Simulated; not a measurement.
## Unnamed-code run on MnO2 (P4_2/mnm, 6 atoms in the cell): self-consistent single point

Method of the run: PBE (plane waves, PAW; the unnamed code).

This input was run:

Input for the unnamed code:
```yaml
# MnO2
crystal:
  lattice:
    - [4.444424, 0.000000, 0.000000]
    - [0.000000, 4.444424, 0.000000]
    - [0.000000, 0.000000, 2.895751]
  atoms:
    - { symbol: Mn, position: [0.000000, 0.000000, 0.000000], spin: 4.0 }
    - { symbol: Mn, position: [0.500000, 0.500000, 0.500000], spin: 4.0 }
    - { symbol: O, position: [0.304920, 0.304920, 0.000000] }
    - { symbol: O, position: [0.695080, 0.695080, 0.000000] }
    - { symbol: O, position: [0.195080, 0.804920, 0.500000] }
    - { symbol: O, position: [0.804920, 0.195080, 0.500000] }
kpoints:
  mp_grid: { grid: [5, 5, 7] }
hamiltonian:
  xc: pbe
  pseudopotentials: { kind: paw }
magnetization:
  spin_polarized: true
scf:
  occupations: { method: gaussian, width: 0.272 }
output:
  forces: true
  eigenvalues: true
  stress: true
```

Output (repeated stretches shortened):

```
WARN basis.ecutwfc = 420 eV, the default
WARN dft: RAYON_NUM_THREADS=1 ignored (pool sized by the plan → 1); use --threads N
Pseudopotentials: kind: paw
Pseudopotential: Mn, paw, valence charge 15
Pseudopotential: O, paw, valence charge 6
Crystal: 6 atoms, lattice volume = 57.199 Å³
Basis set: ecut = 420 eV, 1121 PW (Γ), exchange–correlation on 60×60×40 points (8 copies of the dense FFT grid, shifted against one another)
Bands: 38, of which v1, the nominal top of the filled ones, is band 27 counted from 1 (26 counted from 0)
Symmetry: 16 space group operations
Space group: P42/mnm (ITA 136), of the structure as read, at distance tolerance 3.9e-5 Å
Magnetic group: BNS 136.495 (UNI 1155), of the structure as read, at distance tolerance 3.9e-5 Å
k-points: 24 of 175
Initial density: superposition of atomic densities (chi_scale 0.1, normalization cell, long waves kept (reshape's long-wave potential 0.00 eV rms))
Starting moments: Σ|m| = 8 μB on 2 of 6 sites
Initial wavefunctions: pseudopotential atomic-orbital guess
Eigensolver: davidson
Functional: x = pbe(κ = 0.804, μ = 0.2195149727645171), c = pbe(β = 0.06672455060314922)
SCF iter   1: F=—  HF=-10067.268892 eV  |F-HF|=—  |Δ(HF+E_count)|=         —  Δρ=7.51e-2 (↑5.00e-2 ↓7.51e-2)  dr2=2.83e0  dr2_m=1.26e0  M=5.975 μB ∫|m|=6.360 μB  β_m=0.30  ethr=3.10e-3  ⟨swp⟩=5.0  Hψ=6030  notcnv=0
Mixer restart at iter 1: flushing history
all-band conjugate gradients solve this SCF's bands
preconditioner: auto → Kerker (q_TF=auto, 2.702 Å⁻¹)
spin=Collinear: Kerker preconditioning applied to the charge; magnetization (m = ρ↑ − ρ↓) channel mixes plain (no charge-response kernel on spin).
SCF iter   2: F=—  HF=-10067.375862 eV  |F-HF|=—  |Δ(HF+E_count)|=   1.07e-1  Δρ=5.08e-2 (↑4.12e-2 ↓5.08e-2)  dr2=1.06e0  dr2_m=7.92e-1  M=5.979 μB ∫|m|=6.309 μB  β_m=0.61  ethr=3.10e-3  ⟨swp⟩=2.2  Hψ=2907  notcnv=0  defer=144
SCF iter   3: F=—  HF=-10067.437709 eV  |F-HF|=—  |Δ(HF+E_count)|=   6.18e-2  Δρ=2.22e-2 (↑8.74e-3 ↓2.22e-2)  dr2=5.08e-1  dr2_m=4.42e-2  M=5.957 μB ∫|m|=6.192 μB  β_m=0.60  ethr=1.97e-3  ⟨swp⟩=2.7  Hψ=3279  notcnv=0  defer=146
SCF iter   4: F=—  HF=-10067.425831 eV  |F-HF|=—  |Δ(HF+E_count)|=   1.19e-2  Δρ=6.58e-3 (↑6.58e-3 ↓4.00e-3)  dr2=3.90e-2  dr2_m=4.80e-3  M=5.961 μB ∫|m|=6.146 μB  β_m=0.80  ethr=9.41e-4  ⟨swp⟩=2.3  Hψ=2972  notcnv=0  defer=149
SCF iter   5: F=—  HF=-10067.440006 eV  |F-HF|=—  |Δ(HF+E_count)|=         —  Δρ=2.26e-3 (↑2.26e-3 ↓2.06e-3)  dr2=8.47e-3  dr2_m=1.07e-4  M=5.966 μB ∫|m|=6.134 μB  β_m=0.80  ethr=7.21e-5  ⟨swp⟩=2.4  Hψ=2871  notcnv=0  defer=149
Mixer restart at iter 5: flushing history
SCF iter   6: F=—  HF=-10067.442906 eV  |F-HF|=—  |Δ(HF+E_count)|=   2.90e-3  Δρ=1.26e-3 (↑1.26e-3 ↓8.53e-4)  dr2=2.27e-3  dr2_m=1.30e-4  M=5.968 μB ∫|m|=6.137 μB  β_m=0.80  ethr=1.57e-5  ⟨swp⟩=2.1  Hψ=3056  notcnv=0  defer=149
SCF iter   7: F=—  HF=-10067.443405 eV  |F-HF|=—  |Δ(HF+E_count)|=   4.99e-4  Δρ=6.38e-4 (↑6.38e-4 ↓5.74e-4)  dr2=9.31e-4  dr2_m=4.12e-6  M=5.968 μB ∫|m|=6.135 μB  β_m=0.88  ethr=4.21e-6  ⟨swp⟩=2.0  Hψ=2705  notcnv=0  defer=149
SCF iter   8: F=—  HF=-10067.443847 eV  |F-HF|=—  |Δ(HF+E_count)|=   4.41e-4  Δρ=1.97e-4 (↑1.72e-4 ↓1.97e-4)  dr2=1.15e-4  dr2_m=4.23e-7  M=5.968 μB ∫|m|=6.135 μB  β_m=0.94  ethr=1.72e-6  ⟨swp⟩=2.5  Hψ=2889  notcnv=0  defer=151
SCF iter   9: F=—  HF=-10067.443858 eV  |F-HF|=—  |Δ(HF+E_count)|=   1.10e-5  Δρ=1.17e-4 (↑1.17e-4 ↓1.12e-4)  dr2=1.98e-5  dr2_m=1.48e-7  M=5.968 μB ∫|m|=6.135 μB  β_m=0.97  ethr=2.13e-7  ⟨swp⟩=2.1  Hψ=2628  notcnv=0  defer=151
SCF iter  10: F=—  HF=-10067.443960 eV  |F-HF|=—  |Δ(HF+E_count)|=   1.02e-4  Δρ=5.80e-5 (↑5.11e-5 ↓5.80e-5)  dr2=5.37e-6  dr2_m=3.74e-8  M=5.968 μB ∫|m|=6.135 μB  β_m=0.98  ethr=3.66e-8  ⟨swp⟩=2.2  Hψ=2554  notcnv=0  defer=151
SCF iter  11: F=—  HF=-10067.443960 eV  |F-HF|=—  |Δ(HF+E_count)|=   2.17e-7  Δρ=6.84e-6 (↑6.59e-6 ↓6.84e-6)  dr2=6.43e-8  dr2_m=4.22e-9  M=5.968 μB ∫|m|=6.136 μB  β_m=0.99  ethr=9.95e-9  ⟨swp⟩=2.2  Hψ=2978  notcnv=0  defer=151
SCF iter  12: F=-10067.443960 eV  HF=-10067.443960 eV  |F-HF|=1.46e-8  |Δ(HF+E_count)|=   6.86e-8  Δρ=4.08e-6 (↑2.80e-6 ↓4.08e-6)  dr2=2.32e-8  dr2_m=3.92e-10  M=5.968 μB ∫|m|=6.136 μB  ethr=1.19e-10  ⟨swp⟩=7.8  Hψ=7554  notcnv=0
SCF 1 converged in 12 iterations: F = -10067.443960 eV  dr2 = 2.32e-8
WARN: an SCF from antiferromagnetic starting moments (-4.00, 4.00, 0.00, 0.00, 0.00, 0.00 Bohr magnetons, atom by atom) was not made, by what the run has read …
SCF converged after 12 iterations
Magnetization: 5.9681 μB (29.9841 up, 24.0159 down)
Absolute magnetization: 6.1568 μB (∫|ρ↑−ρ↓|, with the PAW one-centre terms)
Spin contamination: 0.0648 ħ² per cell (⟨S²⟩ above its minimum at these occupations)
Per-site moments (μB) at R_I (Å): [(2.4037194601716094, 0.7826403166571735), (2.4037194601716103, 0.7826403166571735), (0.08818556288047363, 0.7826403166571735), (0.08818556288047379, 0.7826403166571735), (0.08818556288047366, 0.7826403166571735), [...]
Free energy (F): -10067.443960 eV
Harris-Foulkes:  -10067.443960 eV  (|F-HF|=1.46e-8)
Internal energy: -10067.407165 eV  (E = F + TS)
E sigma→0 (E₀):  -10067.425563 eV
Entropy (-TS):   -0.036795 eV (-6.133 meV/atom)
Fermi energy:    10.489005 eV
--- Per-component energies (eV) ---
  E_band       = -605.614515
  E_kinetic    = 1296.532480
  E_local      = -5533.605412  (includes V_loc(G=0)·N_el)
  E_nonlocal   = 666.168794
  E_hartree    = 2174.543579
  E_xc         = -520.165222
  E_vxc        = -664.643665  (∫ρ·V_xc dr)
  E_paw        = -3221.323661  (= ΣΔE_a)
  E_vpaw       = -719.159073  (= ΣTr[D̂ρ^β])
  E_aug_tail   = 0.009835  (compensation charges beyond the density's cutoff)
  E_ewald      = -4929.567557
  E_smearing   = -0.036795  (= −TS)
  E_closure    = -0.000000  (closes the sum)
  Σ components = -10067.443960   (vs F -10067.443960, Δ=0.00e0)
--- Forces (eV/Å), atoms counted from 1 ---
  atom   1  Mn     0.00000000    -0.00000000     0.00000000
  atom   2  Mn     0.00000000     0.00000000     0.00000000
  atom   3  O      0.08065252     0.08065252     0.00000000
  atom   4  O     -0.08065252    -0.08065252     0.00000000
  atom   5  O     -0.08065252     0.08065252     0.00000000
  atom   6  O      0.08065252    -0.08065252     0.00000000
  max |Σ_I F_I| component: 1.39e-17 eV/Å
--- Stress (GPa, compression-positive) ---
       -0.381969       0.000000       0.000000
        0.000000      -0.381969       0.000000
        0.000000       0.000000      -2.731762
  P = ⅓ Tr σ = -1.1652 GPa (-11.652 kbar)
  The stress holds the Pulay correction. Without it, at fixed plane waves, as pw.x and ABINIT print it: P = -2.0293 GPa
--- Band table (eV; the first three rows and the last of 48) ---
  k-point 0 ↑: bands = ["-71.5327", "-71.5303", "-40.2693", "-40.2621", "-40.2027", "-40.2027", "-40.1364", "-40.1364", "-9.4279", "-7.6569", "-7.2868", "-7.2868", "2.5475", "3.2126", "3.8776", "4.6872", "4.6872", "6.4233", "6.4233", "6.9741", [...]
  k-point 1 ↑: bands = ["-71.5311", "-71.5290", "-40.2876", "-40.2812", "-40.1995", "-40.1995", "-40.1353", "-40.1353", "-9.2382", "-7.6026", "-7.3188", "-7.3188", "2.8185", "3.3989", "4.1024", "4.5496", "4.5496", "6.1780", "6.7298", "6.7298", [...]
  k-point 2 ↑: bands = ["-71.5275", "-71.5260", "-40.3283", "-40.3239", "-40.1922", "-40.1922", "-40.1331", "-40.1331", "-8.7387", "-7.5372", "-7.3919", "-7.3919", "3.5064", "3.8337", "4.5030", "4.5030", "4.7492", "5.0477", "5.9233", "6.6433", [...]
  k-point 23 ↓: bands = ["-68.4280", "-68.4279", "-37.3634", "-37.3632", "-37.1629", "-37.1628", "-37.1100", "-37.1099", "-7.5976", "-7.5294", "-7.3885", "-7.3740", "4.0458", "4.2040", "4.5664", "4.5776", "5.6374", "5.8336", "6.4676", "6.5199", [...]
```

The run converged in 12 iterations.

The starting cell comes from a database of computed structures (which also holds hypothetical and non-ambient phases and stackings), without a prior relaxation at this level. Its lattice was rescaled by a random factor within 2.5 % of one. The magnetic order is the one reached from the typed start; others were not searched systematically. The program warned that, by what it read of turns of the moments, another magnetic order lies lower. The unnamed code's pressure includes its estimate of the finite-basis (Pulay) stress. Without the estimate this run gives -2.03 GPa.
